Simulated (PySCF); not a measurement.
Method: PBE-D3(BJ)/def2-TZVP // r2SCAN-D4/def2-TZVP (PySCF 2.14.0).

```python
import json, numpy as np
from pyscf import gto, dft
from fastk import lowrank_exchange
atoms = """
N     -1.875514     0.403678     0.438607
C     -0.900673    -0.403709    -0.262303
N      0.383654     0.265988    -0.455878
C      1.405241    -0.287870     0.031750
O      2.638598     0.242483    -0.062279
H     -1.515780     0.654147     1.354186
H     -2.013174     1.275850    -0.062858
H     -1.305694    -0.637703    -1.251071
H     -0.782995    -1.351397     0.283803
H      1.429187    -1.237492     0.577039
H      2.540078     1.070425    -0.560812
"""
def scf(charge, spin, dm0=None):
    mol = gto.M(atom=atoms, basis='def2-tzvp', ecp={}, charge=charge, spin=spin, verbose=4, max_memory=3780)
    mf = dft.KS(mol, xc='pbe').density_fit(auxbasis="def2-universal-jkfit")
    mf.disp = 'd3bj'
    mf.grids.level = 3
    mf.conv_tol = 1e-8
    mf.max_cycle = 60
    mf.kernel(dm0)
    if not mf.converged:
        mf = mf.newton().run(mf.mo_coeff, mf.mo_occ).undo_soscf()
    return mf
mf = scf(0, 0)
lowrank_exchange(mf)  # same exchange matrices as the stock routine, built faster for response steps
e, occ = np.ravel(mf.mo_energy), np.ravel(mf.mo_occ)
ev = 27.211386245988
occupied, empty = np.sort(e[occ > 0]) * ev, np.sort(e[occ == 0]) * ev
print("highest occupied levels (eV):", np.round(occupied[-6:], 3))
print("lowest empty levels (eV):", np.round(empty[:6], 3))
res = dict(converged=bool(mf.converged), energy=mf.e_tot, dispersion=float(mf.get_dispersion()) if mf.do_disp() else 0.0, nlc=bool(mf.do_nlc()), nao=mf.mol.nao, cycles=mf.cycles,
           occupied=occupied[-8:].tolist(), empty=empty[:8].tolist(), dipole=mf.dip_moment().tolist(), s2=float(mf.spin_square()[0]),
           mulliken=mf.mulliken_pop(verbose=3)[1].tolist(), meta_lowdin=mf.mulliken_meta(verbose=3)[1].tolist())
mf.grids = dft.gen_grid.Grids(mf.mol).set(level=1).build()  # coarser grid for the response steps
for singlet, n in ((True, 6), (False, 3)):
    td = mf.TDA(); td.singlet = singlet; td.nstates = n; td.conv_tol = 1e-4; td.kernel(); td.analyze(verbose=3)
    res["singlets" if singlet else "triplets"] = dict(e=(td.e * ev).tolist(), converged=np.ravel(td.converged).tolist(), f=td.oscillator_strength().tolist() if singlet else None)
dm = mf.make_rdm1()
res["vertical"] = []
for charge, spin in [(1, 1)]:
    ion = scf(charge, spin, np.array([dm / 2, dm / 2]) if dm.ndim == 2 else dm.sum(0))
    res["vertical"].append(dict(charge=charge, spin=spin, energy=ion.e_tot, converged=bool(ion.converged), s2=float(ion.spin_square()[0]), homo=float(np.ravel(ion.mo_energy)[np.ravel(ion.mo_occ) > 0].max() * ev)))
json.dump(res, open("result.json", "w"))
```

Output (fastk is a local helper that only speeds up exchange builds; the second block of atomic charges is the meta-Löwdin one):

```
nuclear repulsion = 174.333188151515
number of shells = 79
number of NR pGTOs = 278
number of NR cGTOs = 191
basis = def2-tzvp
ecp = {}

******** <class 'pyscf.df.df_jk.DFRKS'> ********
method = DFRKS
initial guess = minao
damping factor = 0
level_shift factor = 0
DIIS = <class 'pyscf.scf.diis.CDIIS'>
diis_start_cycle = 1
diis_space = 8
diis_damp = 0
SCF conv_tol = 1e-08
SCF conv_tol_grad = None
SCF max_cycles = 60
direct_scf = False
XC library pyscf.dft.libxc version 7.1.2
    S. Lehtola, C. Steigemann, M. J. T. Oliveira, and M. A. L. Marques,  SoftwareX 7, 1–5 (2018)
XC functionals = pbe
    J. P. Perdew, K. Burke, and M. Ernzerhof,  Phys. Rev. Lett. 77, 3865 (1996)
    J. P. Perdew, K. Burke, and M. Ernzerhof,  Phys. Rev. Lett. 78, 1396 (1997)
    J. P. Perdew, K. Burke, and M. Ernzerhof,  Phys. Rev. Lett. 77, 3865 (1996)
    J. P. Perdew, K. Burke, and M. Ernzerhof,  Phys. Rev. Lett. 78, 1396 (1997)
radial grids:
    Treutler-Ahlrichs [JCP 102, 346 (1995); DOI:10.1063/1.469408] (M4) radial grids

becke partition: Becke, JCP 88, 2547 (1988); DOI:10.1063/1.454033
grids dens level: 3
symmetrized grids: False
small_rho_cutoff = 0
Initial guess from minao.
tot grids = 128976
Calc dispersion correction with DFTD3.
Parameters: xc=pbe, version=d3bj, atm=False
init E= -264.805140408228
  HOMO = -0.29642858370755  LUMO = -0.0741862915864147  gap/eV = 6.04752
cycle= 1 E= -264.220055186705  delta_E= 0.585  |g|= 0.786  |ddm|= 2.38
  HOMO = -0.100206251887464  LUMO = 0.0259580234640852  gap/eV = 3.43310
cycle= 2 E= -263.917328138174  delta_E= 0.303  |g|= 1.47  |ddm|= 1.88
  HOMO = -0.205147742251128  LUMO = -0.0154629928454035  gap/eV = 5.16158
cycle= 3 E= -264.336879189248  delta_E= -0.42  |g|= 0.13  |ddm|= 1.32
  HOMO = -0.213026416546413  LUMO = -0.0334886018273117  gap/eV = 4.88547
cycle= 4 E= -264.340140063995  delta_E= -0.00326  |g|= 0.0555  |ddm|= 0.137
  HOMO = -0.208633976854038  LUMO = -0.0262273617687612  gap/eV = 4.96354
cycle= 5 E= -264.340833290891  delta_E= -0.000693  |g|= 0.0118  |ddm|= 0.0482
  HOMO = -0.209480940213609  LUMO = -0.0263593785514722  gap/eV = 4.98299
cycle= 6 E= -264.340851349049  delta_E= -1.81e-05  |g|= 0.00732  |ddm|= 0.0111
  HOMO = -0.209351411736868  LUMO = -0.0267014575367135  gap/eV = 4.97016
cycle= 7 E= -264.340861513301  delta_E= -1.02e-05  |g|= 0.00247  |ddm|= 0.00613
  HOMO = -0.209217122337289  LUMO = -0.0266896775719374  gap/eV = 4.96682
cycle= 8 E= -264.34086271959  delta_E= -1.21e-06  |g|= 0.000773  |ddm|= 0.00202
  HOMO = -0.209275734215115  LUMO = -0.0266444406429542  gap/eV = 4.96965
cycle= 9 E= -264.340862837708  delta_E= -1.18e-07  |g|= 0.000173  |ddm|= 0.000681
  HOMO = -0.209268730899822  LUMO = -0.0266551658484389  gap/eV = 4.96917
cycle= 10 E= -264.340862843526  delta_E= -5.82e-09  |g|= 6.38e-05  |ddm|= 0.000187
  HOMO = -0.209278155502254  LUMO = -0.0266529136598628  gap/eV = 4.96949
Extra cycle  E= -264.340862840609  delta_E= 2.92e-09  |g|= 0.000128  |ddm|= 0.000132
converged SCF energy = -264.340862840609
highest occupied levels (eV): [-9.966 -9.65  -9.121 -6.696 -6.392 -5.695]
lowest empty levels (eV): [-0.725  0.416  0.622  1.278  1.76   2.345]
Calc dispersion correction with DFTD3.
Parameters: xc=pbe, version=d3bj, atm=False
Dipole moment(X, Y, Z, Debye):  0.68489,  0.41874,  0.16350
 ** Mulliken atomic charges  **
charge of    0N =     -0.45109
charge of    1C =     -0.04548
charge of    2N =     -0.19869
charge of    3C =      0.03236
charge of    4O =     -0.32540
charge of    5H =      0.20061
charge of    6H =      0.20726
charge of    7H =      0.11639
charge of    8H =      0.08354
charge of    9H =      0.07533
charge of   10H =      0.30517
 ** Mulliken atomic charges  **
charge of    0N =     -0.49578
charge of    1C =     -0.02695
charge of    2N =     -0.32953
charge of    3C =      0.19509
charge of    4O =     -0.43301
charge of    5H =      0.21485
charge of    6H =      0.21916
charge of    7H =      0.12381
charge of    8H =      0.09073
charge of    9H =      0.09742
charge of   10H =      0.34421
tot grids = 40616

******** <class 'pyscf.tdscf.rks.TDA'> for <class 'pyscf.df.df_jk.DFRKS'> ********
nstates = 6 singlet
deg_eia_thresh = 1.000e-03
wfnsym = None
conv_tol = 0.0001
eigh lindep = 1e-12
eigh level_shift = 0
eigh max_cycle = 100

Excitation energies (eV)
[5.20411845 6.02476277 6.13570822 6.43559637 6.85646643 7.03243305]

** Singlet excitation energies and oscillator strengths **
Excited State   1:      5.20412 eV    238.24 nm  f=0.0364
Excited State   2:      6.02476 eV    205.79 nm  f=0.0073
Excited State   3:      6.13571 eV    202.07 nm  f=0.0036
Excited State   4:      6.43560 eV    192.65 nm  f=0.0192
Excited State   5:      6.85647 eV    180.83 nm  f=0.0560
Excited State   6:      7.03243 eV    176.30 nm  f=0.0276

******** <class 'pyscf.tdscf.rks.TDA'> for <class 'pyscf.df.df_jk.DFRKS'> ********
nstates = 3 triplet
deg_eia_thresh = 1.000e-03
wfnsym = None
conv_tol = 0.0001
eigh lindep = 1e-12
eigh level_shift = 0
eigh max_cycle = 100

Excitation energies (eV)
[4.65699916 5.2693802  5.40068332]

** Triplet excitation energies and oscillator strengths **
Excited State   1:      4.65700 eV    266.23 nm  f=0.0000
Excited State   2:      5.26938 eV    235.29 nm  f=0.0000
Excited State   3:      5.40068 eV    229.57 nm  f=0.0000

nuclear repulsion = 174.333188151515
number of shells = 79
number of NR pGTOs = 278
number of NR cGTOs = 191
basis = def2-tzvp
ecp = {}

******** <class 'pyscf.df.df_jk.DFUKS'> ********
method = DFUKS
initial guess = minao
damping factor = 0
level_shift factor = 0
DIIS = <class 'pyscf.scf.diis.CDIIS'>
diis_start_cycle = 1
diis_space = 8
diis_damp = 0
SCF conv_tol = 1e-08
SCF conv_tol_grad = None
SCF max_cycles = 60
direct_scf = False
number electrons alpha = 20  beta = 19
XC library pyscf.dft.libxc version 7.1.2
    S. Lehtola, C. Steigemann, M. J. T. Oliveira, and M. A. L. Marques,  SoftwareX 7, 1–5 (2018)
XC functionals = pbe
    J. P. Perdew, K. Burke, and M. Ernzerhof,  Phys. Rev. Lett. 77, 3865 (1996)
    J. P. Perdew, K. Burke, and M. Ernzerhof,  Phys. Rev. Lett. 78, 1396 (1997)
    J. P. Perdew, K. Burke, and M. Ernzerhof,  Phys. Rev. Lett. 77, 3865 (1996)
    J. P. Perdew, K. Burke, and M. Ernzerhof,  Phys. Rev. Lett. 78, 1396 (1997)
radial grids:
    Treutler-Ahlrichs [JCP 102, 346 (1995); DOI:10.1063/1.469408] (M4) radial grids

becke partition: Becke, JCP 88, 2547 (1988); DOI:10.1063/1.454033
grids dens level: 3
symmetrized grids: False
small_rho_cutoff = 0
tot grids = 128976
Calc dispersion correction with DFTD3.
Parameters: xc=pbe, version=d3bj, atm=False
init E= -264.340862840609
  alpha nocc = 20  HOMO = -0.209258587218201  LUMO = -0.0266578659053351
  beta  nocc = 19  HOMO = -0.234899853044068  LUMO = -0.209258587218201

WARN: HOMO -0.209258587218201 >= LUMO -0.209258587218201

cycle= 1 E= -263.927743199471  delta_E= 0.413  |g|= 0.362  |ddm|= 0.574
  alpha nocc = 20  HOMO = -0.46710784487524  LUMO = -0.24708567332244
  beta  nocc = 19  HOMO = -0.47971966577704  LUMO = -0.460682180650384
  HOMO = -0.467107844875  LUMO = -0.46068218065  gap/eV = 0.17485
cycle= 2 E= -263.482347642347  delta_E= 0.445  |g|= 1.04  |ddm|= 0.963
  alpha nocc = 20  HOMO = -0.481968120356591  LUMO = -0.265910537429523
  beta  nocc = 19  HOMO = -0.489683012916976  LUMO = -0.472662233097088
  HOMO = -0.481968120357  LUMO = -0.472662233097  gap/eV = 0.25323
cycle= 3 E= -263.9186342388  delta_E= -0.436  |g|= 0.421  |ddm|= 0.711
  alpha nocc = 20  HOMO = -0.496809118394735  LUMO = -0.268713081323394
  beta  nocc = 19  HOMO = -0.492687532232822  LUMO = -0.467596807385242
  HOMO = -0.492687532233  LUMO = -0.467596807385  gap/eV = 0.68275
cycle= 4 E= -263.977085781159  delta_E= -0.0585  |g|= 0.264  |ddm|= 0.579
  alpha nocc = 20  HOMO = -0.472120865025633  LUMO = -0.245805365427245
  beta  nocc = 19  HOMO = -0.46332546701646  LUMO = -0.44752244706829
  HOMO = -0.463325467016  LUMO = -0.447522447068  gap/eV = 0.43002
cycle= 5 E= -263.995013253463  delta_E= -0.0179  |g|= 0.165  |ddm|= 0.322
  alpha nocc = 20  HOMO = -0.482233260639211  LUMO = -0.252219473340915
  beta  nocc = 19  HOMO = -0.469271394081341  LUMO = -0.447630274189695
  HOMO = -0.469271394081  LUMO = -0.44763027419  gap/eV = 0.58888
cycle= 6 E= -264.003639276556  delta_E= -0.00863  |g|= 0.104  |ddm|= 0.266
  alpha nocc = 20  HOMO = -0.476346276932786  LUMO = -0.246826803669769
  beta  nocc = 19  HOMO = -0.464779632418472  LUMO = -0.446288861384179
  HOMO = -0.464779632418  LUMO = -0.446288861384  gap/eV = 0.50316
cycle= 7 E= -264.010380168301  delta_E= -0.00674  |g|= 0.0291  |ddm|= 0.151
  alpha nocc = 20  HOMO = -0.477611613213039  LUMO = -0.249258656914055
  beta  nocc = 19  HOMO = -0.466159238833268  LUMO = -0.446929930930885
  HOMO = -0.466159238833  LUMO = -0.446929930931  gap/eV = 0.52326
cycle= 8 E= -264.010899078047  delta_E= -0.000519  |g|= 0.00962  |ddm|= 0.0306
  alpha nocc = 20  HOMO = -0.477473551758359  LUMO = -0.248447599667614
  beta  nocc = 19  HOMO = -0.466348494250249  LUMO = -0.446881949227837
  HOMO = -0.46634849425  LUMO = -0.446881949228  gap/eV = 0.52971
cycle= 9 E= -264.010915181502  delta_E= -1.61e-05  |g|= 0.00609  |ddm|= 0.00646
  alpha nocc = 20  HOMO = -0.477485197003315  LUMO = -0.24871949324308
  beta  nocc = 19  HOMO = -0.466372258002063  LUMO = -0.446835965296138
  HOMO = -0.466372258002  LUMO = -0.446835965296  gap/eV = 0.53161
cycle= 10 E= -264.010938563123  delta_E= -2.34e-05  |g|= 0.00108  |ddm|= 0.00542
  alpha nocc = 20  HOMO = -0.47745737884363  LUMO = -0.248706873384478
  beta  nocc = 19  HOMO = -0.466379119614272  LUMO = -0.446828701985478
  HOMO = -0.466379119614  LUMO = -0.446828701985  gap/eV = 0.53199
cycle= 11 E= -264.01093907418  delta_E= -5.11e-07  |g|= 0.000528  |ddm|= 0.00131
  alpha nocc = 20  HOMO = -0.47746765109502  LUMO = -0.248745617506103
  beta  nocc = 19  HOMO = -0.466415075090939  LUMO = -0.446864938993823
  HOMO = -0.466415075091  LUMO = -0.446864938994  gap/eV = 0.53199
cycle= 12 E= -264.010939178507  delta_E= -1.04e-07  |g|= 0.000236  |ddm|= 0.000338
  alpha nocc = 20  HOMO = -0.477424194614274  LUMO = -0.248715174965405
  beta  nocc = 19  HOMO = -0.46638321864077  LUMO = -0.44683034412494
  HOMO = -0.466383218641  LUMO = -0.446830344125  gap/eV = 0.53206
cycle= 13 E= -264.010939184123  delta_E= -5.62e-09  |g|= 0.00021  |ddm|= 0.000243
  alpha nocc = 20  HOMO = -0.477421730872094  LUMO = -0.248722878637324
  beta  nocc = 19  HOMO = -0.466386379118813  LUMO = -0.446835467414882
  HOMO = -0.466386379119  LUMO = -0.446835467415  gap/eV = 0.53201
cycle= 14 E= -264.010939193217  delta_E= -9.09e-09  |g|= 0.000149  |ddm|= 7.89e-05
  alpha nocc = 20  HOMO = -0.477414182471688  LUMO = -0.248717249148243
  beta  nocc = 19  HOMO = -0.466382929607192  LUMO = -0.4468369902552
  HOMO = -0.466382929607  LUMO = -0.446836990255  gap/eV = 0.53187
cycle= 15 E= -264.010939207524  delta_E= -1.43e-08  |g|= 1.22e-05  |ddm|= 0.000169
  alpha nocc = 20  HOMO = -0.4774128922535  LUMO = -0.2487168268453
  beta  nocc = 19  HOMO = -0.466382513911326  LUMO = -0.446836286652442
  HOMO = -0.466382513911  LUMO = -0.446836286652  gap/eV = 0.53188
cycle= 16 E= -264.010939207597  delta_E= -7.29e-11  |g|= 5.37e-06  |ddm|= 9.5e-06
  alpha nocc = 20  HOMO = -0.477414840013161  LUMO = -0.248718231114111
  beta  nocc = 19  HOMO = -0.466383495677303  LUMO = -0.446835872716505
  HOMO = -0.466383495677  LUMO = -0.446835872717  gap/eV = 0.53192
Extra cycle  E= -264.01093920574  delta_E= 1.86e-09  |g|= 5.53e-05  |ddm|= 6.47e-05
converged SCF energy = -264.01093920574  <S^2> = 0.75299936  2S+1 = 2.0029971
```

Cost: around 2.8 core-minutes (rough).
